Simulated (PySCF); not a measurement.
Zn(Br)(GeH3) (BrGeH3Zn), SMILES [GeH3][Zn][Br].

Coordinates come from a PBE-D3(BJ)/def2-SVP optimisation.

The numbers are results of B3LYP/def2-TZVPD run with PySCF, not measurements.

The molecule is in vacuum.

Computed frontier levels, gap, dipole moment and polarisability:
The highest occupied level is -7.95 eV, the lowest empty level is -1.39 eV and the orbital gap is 6.56 eV. The dipole moment is 1.94 D, the quadrupole, principal values (traceless, Buckingham form, about the centre of nuclear charge) is -8.43, 4.22, 4.22 D·Å and the mean static polarisability is 88.7 bohr³ (13.14 Å³). The polarisability, principal values is 69.3, 69.3, 127.4 bohr³.
